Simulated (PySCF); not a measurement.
# Computed properties of B(AsH2)(OH)(OMe) (CH₆AsBO₂), SMILES COB(O)[AsH2]

B(AsH2)(OH)(OMe) (CH6AsBO2), SMILES COB(O)[AsH2]. Coordinates come from a r2SCAN-D4/def2-SVP optimisation. This is a generated structure with no PubChem entry under its InChIKey; it may be hypothetical. Other conformers were not sampled. All values are computed for the isolated molecule unless a solvent is named; none is compared with measurement here.

**Structure.** All 27 harmonic modes at r2SCAN-D4/def2-SVP (PySCF) are real, so it is a minimum. With heavy atoms numbered as in [B:1]([AsH2:2])([OH:5])[O:7][CH3:8], the shortest bond between them is B1–O7 at 1.353 Å and the longest B1–As2 at 2.061 Å.

**Vibrations.** The strongest infrared lines (harmonic, unscaled, degenerate partners summed) lie at 1247 cm⁻¹ (452 km/mol, B 50 %, O 40 %), 1401 cm⁻¹ (257 km/mol, H 42 %, B 36 %, O 13 %, C 9 %), 1508 cm⁻¹ (131 km/mol, H 50 %, B 30 %, O 17 %). The softest mode is at 68 cm⁻¹ and the zero-point energy is 48.7 kcal/mol.

**Electronic structure.** B3LYP/def2-TZVP (PySCF) places the frontier levels at -6.99 and -0.11 eV, a gap of 6.88 eV, and gives a dipole moment of 1.59 D and a mean polarisability of 65.8 bohr³. PBE/def2-TZVP (PySCF) at the same geometry gives -6.06 and -0.68 eV, so its gap is 1.50 eV narrower. An orbital gap is neither the optical nor the fundamental gap.

**Excitations.** TDA-M06-2X/def2-SVPD (PySCF) has S1 at 5.99 eV (207 nm, f = 0.032, weak); the most intense of the 10 singlets computed lies at 7.34 eV (f = 0.14). T1 (TDA) is at 5.47 eV, 0.52 eV under S1. TDA-PBE/def2-SVPD (PySCF) puts S1 at 5.30 eV. No vertical singlet excitation falls in the visible range (under 3.1 eV).

**NMR.** GIAO shifts at PBE0/pcSseg-1 (PySCF) (non-relativistic, atoms alike by connectivity averaged): ¹³C at 55.0 ppm against TMS; ¹H from 2.2 to 4.6 ppm against TMS; ¹¹B at 23.3 ppm against BF3.
